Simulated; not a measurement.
Related cells compared by their volume per atom.

Cell A: TaN (P-6m2), 2 atoms in the cell; this is a cell whose start was taken from, or built on, an entry of a structure database, and that this text hasn't matched to a measured one; metallic (partly filled levels) with PBE, k-point mesh 12×18×18 on the run's own vectors.
```
TaN
1.0
    0.00000     0.00000     2.89781
    2.95000     0.00000     0.00000
   -1.47500     2.55478     0.00000
Ta N
1 1
Direct
  0.50000   0.00000   0.00000
  0.00000   0.66667   0.33333
```

Cell B: TaN (rock salt, Fm-3m), 2 atoms in the cell; metallic (partly filled levels) with PBE, k-point mesh 14×14×14 on the run's own vectors.
```xyz
2
Lattice="0.0000 2.2086 2.2086 2.2086 0.0000 2.2086 2.2086 2.2086 0.0000" Properties=species:S:1:pos:R:3 pbc="T T T"
Ta     2.2086     2.2086     2.2086
N      0.0000     0.0000     0.0000
```

Cell C: TaN (P-62m), 6 atoms in the cell; metallic (partly filled levels) with PBE, k-point mesh 12×12×12 on the run's own vectors.
```yaml
crystal:
  lattice:
    - [0.00000, 0.00000, 2.92261]
    - [5.22561, 0.00000, 0.00000]
    - [-2.61281, 4.52552, 0.00000]
  atoms:
    - { symbol: Ta, position: [0.00000, 0.00000, 0.00000] }
    - { symbol: Ta, position: [0.50000, 0.33333, 0.66667] }
    - { symbol: Ta, position: [0.50000, 0.66667, 0.33333] }
    - { symbol: N, position: [0.00000, 0.39254, 0.00000] }
    - { symbol: N, position: [0.00000, 0.60746, 0.60746] }
    - { symbol: N, position: [0.00000, 0.00000, 0.39254] }
```

Cell D: TaN (Pm-3m), 6 atoms in the cell; this is a cell whose start was taken from, or built on, an entry of a structure database, and that this text hasn't matched to a measured one; metallic (partly filled levels) with PBE, k-point mesh 8×8×8 on the run's own vectors.
```
TaN
1.0
    4.24954     0.00000     0.00000
    0.00000     4.24954     0.00000
    0.00000     0.00000     4.24954
Ta N
3 3
Direct
  0.50000   0.00000   0.00000
  0.00000   0.50000   0.00000
  0.00000   0.00000   0.50000
  0.00000   0.50000   0.50000
  0.50000   0.50000   0.00000
  0.50000   0.00000   0.50000
```

Plane-wave PAW calculations with the program, its default PAW set. Each column's cells are at rest at that level. Cells are local rest points, mostly with their start's symmetry. The meshes named are those of the closing points.

Values (Å³):

| system | PBE | r2SCAN (own geometry) |
|---|---|---|
| A | 10.92 | 10.77 |
| B | 10.77 | 10.62 |
| C | 11.52 | 11.36 |
| D | 12.79 | 12.61 |

With PBE the value is lowest for B and highest for D. With r2SCAN (own geometry) the value is lowest for B and highest for D.
